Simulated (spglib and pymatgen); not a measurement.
Gd$_{3}$ScS$_{6}$: a form to analyse

Gd3ScS6: orthorhombic, a = 13.6191 Å, b = 16.4036 Å, c = 3.8460 Å, α = 90.00°, β = 90.00°, γ = 90.00°.

Give the spacings of the planes (210) and (233) and the angle between them.

d(210) = 6.289 Å, d(233) = 1.228 Å, angle between normals 75.4°; both lie in the zone [3 -6 4].

Compute d for (211) and (3 -2 0) and their interplanar angle.

d(211) = 3.281 Å, d(3 -2 0) = 3.972 Å, angle between normals 71.1°; both lie in the zone [2 3 -7].

Give the spacings of the planes (211) and (-1 2 1) and the angle between them.

d(211) = 3.281 Å, d(-1 2 1) = 3.374 Å, angle between normals 44.7°; both lie in the zone [-1 -3 5].

Structure: Materials Project mp-1213337, relaxed with DFT. Analysis: spglib and pymatgen, 0.01 Å.
